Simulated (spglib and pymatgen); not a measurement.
```yaml
crystal:
  lattice:
    - [4.00207, 0.00000, 0.00000]
    - [0.00000, 4.00207, 0.00000]
    - [0.00000, 0.00000, 12.19306]
  atoms:
    - { symbol: Ba, position: [0.50000, 0.50000, 0.80413] }
    - { symbol: Ba, position: [0.50000, 0.50000, 0.19587] }
    - { symbol: Nd, position: [0.50000, 0.50000, 0.50000] }
    - { symbol: Nb, position: [0.00000, 0.00000, 0.00000] }
    - { symbol: Cu, position: [0.00000, 0.00000, 0.36093] }
    - { symbol: Cu, position: [0.00000, 0.00000, 0.63907] }
    - { symbol: O, position: [0.50000, 0.00000, 0.62460] }
    - { symbol: O, position: [0.50000, 0.00000, 0.37540] }
    - { symbol: O, position: [0.00000, 0.50000, 0.62460] }
    - { symbol: O, position: [0.00000, 0.50000, 0.37540] }
    - { symbol: O, position: [0.00000, 0.50000, 0.00000] }
    - { symbol: O, position: [0.50000, 0.00000, 0.00000] }
    - { symbol: O, position: [0.00000, 0.00000, 0.16395] }
    - { symbol: O, position: [0.00000, 0.00000, 0.83605] }
```

Give it as an XYZ file.


```xyz
14
Lattice="4.0021 0.0000 0.0000 0.0000 4.0021 0.0000 0.0000 0.0000 12.1931" Properties=species:S:1:pos:R:3 pbc="T T T"
Ba     2.0010     2.0010     9.8048
Ba     2.0010     2.0010     2.3883
Nd     2.0010     2.0010     6.0965
Nb     0.0000     0.0000     0.0000
Cu     0.0000     0.0000     4.4008
Cu     0.0000     0.0000     7.7922
O      2.0010     0.0000     7.6158
O      2.0010     0.0000     4.5773
O      0.0000     2.0010     7.6158
O      0.0000     2.0010     4.5773
O      0.0000     2.0010     0.0000
O      2.0010     0.0000     0.0000
O      0.0000     0.0000     1.9991
O      0.0000     0.0000    10.1940
```

The structure is the DFT-relaxed one (GGA, GGA+U or r2SCAN) of Materials Project entry mp-10062. (spglib and pymatgen; tolerance 0.01 Å.)
